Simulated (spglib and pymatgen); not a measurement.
## LiYbBi: one structure

This cell was written in a non-standard basis with a shifted origin.

```
LiYbBi
1.0
    4.82201    -8.35197     0.00000
   -4.82201     8.35197     7.71060
  -14.46603     8.35197     0.00000
Bi Li Yb
8 8 8
Direct
  0.58930   0.13292   0.48039
  0.04625   0.58987   0.31356
  0.08930   0.63292   0.81372
  0.04672   0.08987   0.98054
  0.54625   0.08987   0.98054
  0.04578   0.08987   0.48007
  0.54578   0.58987   0.31356
  0.54672   0.58987   0.81403
  0.13225   0.67587   0.98051
  0.47938   0.02300   0.81372
  0.63225   0.17587   0.31360
  0.97938   0.52300   0.48039
  0.63188   0.67587   0.48014
  0.13261   0.17587   0.81396
  0.63261   0.67587   0.98051
  0.13188   0.17587   0.31360
  0.32687   0.87049   0.14705
  0.86790   0.86040   0.18113
  0.81678   0.36040   0.66409
  0.31678   0.86040   0.63001
  0.76566   0.86040   0.63001
  0.82687   0.37049   0.14705
  0.36790   0.36040   0.66409
  0.26566   0.36040   0.11297
```

**Question.** Reduce this cell to its standard setting and name the space group.

**Answer.** Hexagonal, point group 6mm, Pearson symbol hP24; the primitive cell holds 24 atoms. Sites, in one of the equivalent choices of origin:

Space group P6₃mc (No. 186); a = 9.644 Å, b = 9.644 Å, c = 7.711 Å, α = 90.00°, β = 90.00°, γ = 120.00°

| atom | site | symmetry | x | y | z |
|---|---|---|---|---|---|
| Li | 6c | .m. | 0.1665 | 0.3331 | 0.3217 |
| Li | 2b | 3m. | 0.6667 | 0.3333 | 0.1688 |
| Yb | 6c | .m. | 0.0341 | 0.5170 | 0.0062 |
| Yb | 2a | 3m. | 0.0000 | 0.0000 | 0.0163 |
| Bi | 6c | .m. | 0.3330 | 0.1665 | 0.2357 |
| Bi | 2b | 3m. | 0.3333 | 0.6667 | 0.2788 |

Structure: Materials Project mp-1190782, relaxed with DFT. By spglib and pymatgen, symprec 0.01 Å.
